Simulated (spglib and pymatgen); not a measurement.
## DyMg₃ in Fm-3m

Space group Fm-3m (No. 225); a = b = c = 7.2740 Å, α = β = γ = 90.00°

```csv
atom,site,symmetry,x,y,z
Dy,4a,m-3m,0.0000,0.0000,0.0000
Mg,8c,-43m,0.2500,0.2500,0.2500
Mg,4b,m-3m,0.5000,0.5000,0.5000
```

### Question
What layers does a cut along (111) meet, and what is the surface unit cell?

### Answer
Surface mesh 5.144 Å × 5.144 Å, angle 120.0°, area 22.91 Å². The stacking repeats (up to a lateral shift) every 4.200 Å. Layers (atoms within 0.1 Å grouped), per mesh:

```
layer  height (Å)  atoms  gap to next (Å)
-----  ----------  -----  ---------------
1            0.00     Mg             1.05
2            1.05     Mg             1.05
3            2.10     Dy             1.05
4            3.15     Mg             1.05
```

Coordinates from mp-1546 of the Materials Project (computed, not measured). By spglib and pymatgen, symprec 0.01 Å.
